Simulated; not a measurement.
Molecule: cyanogen, C2N2, charge 0, multiplicity 1. 
Geometry from a B3LYP-D3(BJ)/def2-TZVP optimisation:
SMILES: C(C#N)#N
```xyz
4

N      0.0000     0.0000    -1.8403
C      0.0000     0.0000    -0.6880
C      0.0000     0.0000     0.6880
N      0.0000     0.0000     1.8403
```
Charge 0, spin multiplicity 1.

CCSD(T) with the program in growing basis sets, 18 correlated electrons. Correlated levels leave the core frozen unless marked. UHF or UKS for open shells. Spin-orbit coupling is left out. No relativistic terms. Costs are ratios of core time to the smallest set, on shared machines of one kind, and rough; they hold the program's checks for lower states.

| basis | functions | cost over smallest | E(corr) (Eh) | electronic atomisation energy (kcal/mol) |
|---|---|---|---|---|
| cc-pVTZ | 120 | 1× | -0.7039 | 478.5 |
| cc-pVQZ | 220 | 5× | ? | ? |

Task: What does the step to cc-pVQZ buy, and how does its cost grow by formal scaling?

Result: Formally CCSD grows as o²v⁴ and (T) as o³v⁴; with o = 9 and v going from 107 to 207 both grow 14-fold in the last step, while integrals and the mean field grow more slowly. That step adds 38.6 mEh of correlation energy and 11.7 kcal/mol to the atomisation energy. Row: E(corr) (Eh) -0.7425, electronic atomisation energy (kcal/mol) 490.3.
